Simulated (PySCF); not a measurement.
Gas-phase reaction: 6 CHF + C₄H₁₀ (isobutane) → 5 CH₂CHF + HF

Energies from PySCF (xtb for GFN2), thermal terms from the rigid-rotor harmonic-oscillator model, ideal gas at 1 bar. † marks an energy on the PBE0/def2-TZVP geometry and frequencies; other levels use their own. CCSD(T) freezes the core. 6-31G* has spherical d functions here. All species are closed-shell singlets. B3LYP is the form with VWN-RPA correlation. CHF: computed as isolated molecules; such fragments, hydroxides, amides, oligomers or adducts are transient or little studied in the gas. CCSD(T) isn't extrapolated to the basis-set limit. The harmonic model lacks anharmonicity and excited electronic states, which grow with temperature; levels with a mode under 35 cm⁻¹ are left out. Internal rotation in C₄H₁₀ (isobutane) is treated as a harmonic vibration of one conformer, which makes the entropy rough.

| level | ΔE electronic, kJ | ΔH°(298 K), kJ | ΔS°(298 K), J/K | ΔG°(800 K), kJ |
|---|---|---|---|---|
| B3LYP/6-31G* | -1738 | -1688 | -197 | -1529 |
| CCSD(T)/def2-SVP† | -1727 | -1676 | -197 | -1516 |
| GFN2-xTB | -1860 | -1824 | -193 | -1670 |
| HF/6-31G* | -1545 | -1490 | -199 | -1328 |
| HF/def2-TZVP† | -1588 | -1537 | -197 | -1377 |
| PBE0/def2-TZVP | -1852 | -1801 | -197 | -1641 |
| LDA/def2-TZVP† | -2016 | -1965 | -197 | -1805 |
ΔH° is lowest at LDA/def2-TZVP† and highest at HF/6-31G*. No reference value is set beside these.
